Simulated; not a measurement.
Al (fcc), cell Al108, begun in the crystal structure [in the run: it stayed crystalline; mean temperature 297 K (target 300 K); density 2.66 g/cm³; one k-point, which a denser mesh shifts by 0.1 GPa in pressure and 0.03 eV/Å in forces]. 

Q: Sketch as numbers the mass-weighted velocity spectrum (vibrational or phonon density of states, unit area over THz) that PBE gives.

A: 
```tsv
f (THz)	total
0.4	0.000
1.4	0.001
2.4	0.041
3.3	0.12
4.3	0.17
5.3	0.19
6.2	0.16
7.2	0.085
8.2	0.14
9.2	0.088
10.1	0.025
11.1	0.007
12.1	0.003
13.0	0.002
```
Each row is the mean over a bin 1.0 THz wide; the run resolves 0.9 THz. So small a cell holds few wavevectors, so the spectrum is spikier than the bulk's.
